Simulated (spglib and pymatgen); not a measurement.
The cell below is in an arbitrary setting: basis, origin, orientation and order of atoms are not standard.

```yaml
crystal:
  lattice:
    - [0.84455, 4.74861, 8.12751]
    - [1.02403, -1.03617, -8.35879]
    - [-5.45221, 3.68461, 15.09442]
  atoms:
    - { symbol: Co, position: [0.41057, 0.12786, 0.15137] }
    - { symbol: Co, position: [0.91057, 0.62786, 0.51365] }
    - { symbol: Er, position: [0.41057, 0.12786, 0.94087] }
    - { symbol: Er, position: [0.91057, 0.62786, 0.72415] }
    - { symbol: Ge, position: [0.41057, 0.12786, 0.58109] }
    - { symbol: Ge, position: [0.91057, 0.62786, 0.08393] }
    - { symbol: Ge, position: [0.41057, 0.12786, 0.28790] }
    - { symbol: Ge, position: [0.91057, 0.62786, 0.37712] }
```

Find the space group, the conventional cell and the occupied Wyckoff positions.

Orthorhombic, point group mmm, Pearson symbol oS16; the primitive cell holds 8 atoms. Sites, in one of the equivalent choices of origin:

Space group Cmcm (No. 63); a = 4.102 Å, b = 16.466 Å, c = 4.163 Å, α = β = γ = 90.00°

| atom | site | symmetry | x | y | z |
|---|---|---|---|---|---|
| Er | 4c | m2m | 0.0000 | 0.1084 | 0.2500 |
| Co | 4c | m2m | 0.0000 | 0.3189 | 0.2500 |
| Ge | 4c | m2m | 0.0000 | 0.4554 | 0.2500 |
| Ge | 4c | m2m | 0.0000 | 0.7486 | 0.2500 |

Coordinates from mp-1080067 of the Materials Project (computed, not measured). (spglib and pymatgen; tolerance 0.01 Å.)
